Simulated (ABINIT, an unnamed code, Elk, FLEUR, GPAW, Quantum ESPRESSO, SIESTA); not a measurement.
# Code comparison for RbBr (Fm-3m, 2 atoms in the cell)

Self-consistent single point.

```xyz
2
Lattice="0.0000 3.4450 3.4450 3.4450 0.0000 3.4450 3.4450 3.4450 0.0000" Properties=species:S:1:pos:R:3 pbc="T T T"
Rb     0.0000     0.0000     0.0000
Br     3.4450     3.4450     3.4450
```

Shared settings, as the unnamed code writes them: kpoints.mp_grid.grid = 4 4 4; scf.occupations.method = fermi_dirac; scf.occupations.width = 0.02 eV. Potentials and cutoffs stand in the table.

```
code                                                                                                                                model  pressure (GPa)  gap on the mesh (eV)           cutoff
----------------  -----------------------------------------------------------------------------------------------------------------------  --------------  --------------------  ---------------
Quantum ESPRESSO                                                                           PBE, GBRV 1.5 ultrasoft (PBE) pseudopotentials            0.73                 4.325            40 Ry
GPAW                                                                                         PBE, GPAW PAW datasets PBE (gpaw-data 1.0.1)            0.76                 4.328           600 eV
ABINIT                                                           PBE, norm-conserving pseudopotentials (PseudoDojo nc-sr-05 PBE standard)            0.71                 4.326           626 eV
SIESTA            GGA PBE, numerical atomic orbitals DZP, PseudoDojo PBE standard norm-conserving potentials (rewritten from UPF to PSML)            1.18                 4.231      grid 300 Ry
Elk                                        PBE, all-electron FP-LAPW, Elk's shipped species files, APW+lo basis with extra local orbitals               –                 4.346       rgkmax 7.5
FLEUR                                                                        PBE, all-electron FLAPW (FLEUR), scalar-relativistic valence               –                 4.402  Kmax 3.8 1/bohr
unnamed                                                                                                            PBE, default PAW files            0.75                 4.325           420 eV
```

A dash marks a value that a program does not give, or that is left out as unsure.

Gaps are read on the mesh.

The spread over the programs that give each value: pressure within 0.47 GPa; gap on the mesh within 0.171 eV.

SIESTA uses small atom-centred bases, whose incompleteness enters pressures, forces and empty levels differently from a plane-wave cutoff. Elk and FLEUR treat all electrons, but the usual bases taken here (sphere radii, linearisation, local orbitals, empty states) were not tested for convergence, so the values are no reference for the others. The unnamed code's pressure is given at a fixed set of plane waves, as the other plane-wave codes print theirs.

On the base mesh (8 8 8) the same programs gave: the unnamed code pressure 0.74 GPa, gap on the mesh 4.325 eV; Quantum ESPRESSO pressure 0.73 GPa, gap on the mesh 4.325 eV; ABINIT pressure 0.71 GPa, gap on the mesh 4.326 eV; GPAW pressure 0.76 GPa, gap on the mesh 4.328 eV; Elk gap on the mesh 4.347 eV; FLEUR gap on the mesh 4.402 eV; SIESTA pressure 1.15 GPa, gap on the mesh 4.230 eV.

The starting cell has typed, rounded lattice constants, without a prior relaxation at this level.

Keys are those of the unnamed code.
